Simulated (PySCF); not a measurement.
Gas-phase reaction: GeF2 + 2 S → GeS + SF2

Energies from PySCF (xtb for GFN2), thermal terms from the rigid-rotor harmonic-oscillator model, ideal gas at 1 bar. † marks an energy on the PBE0/def2-TZVP geometry and frequencies; other levels use their own. CCSD(T) freezes the core. Open shells (unrestricted): S (multiplicity 3, electronic degeneracy 9); the rest are closed-shell singlets. GFN2 has no spin-polarisation term. Spin-orbit splitting is ignored; it lowers the true energy and changes the entropy of S. B3LYP is the form with VWN-RPA correlation. Ge: all electrons, no relativistic terms. CCSD(T) isn't extrapolated to the basis-set limit; its ΔH°(298 K) is -102.8 kJ in def2-SVP and -170.1 kJ in def2-TZVPP. The harmonic model lacks anharmonicity and excited electronic states, which grow with temperature; levels with a mode under 35 cm⁻¹ are left out.

ΔH° and ΔS° at 298 K: B3LYP/def2-TZVP† -196 kJ, -119 J/K; CCSD(T)/def2-TZVPP† -170 kJ, -119 J/K; GFN2-xTB -214 kJ, -123 J/K.

Q: With the heat capacities included, give log10 K (1 bar) at 500, 800, 1000, 2000, 2500 K from B3LYP/def2-TZVP†, CCSD(T)/def2-TZVPP†, GFN2-xTB.

A: 
| T (K) | B3LYP/def2-TZVP† | CCSD(T)/def2-TZVPP† | GFN2-xTB |
|---|---|---|---|
| 500 | 14.2 | 11.5 | 15.9 |
| 800 | 6.4 | 4.7 | 7.4 |
| 1000 | 3.8 | 2.4 | 4.5 |
| 2000 | -1.5 | -2.2 | -1.3 |
| 2500 | -2.6 | -3.1 | -2.4 |
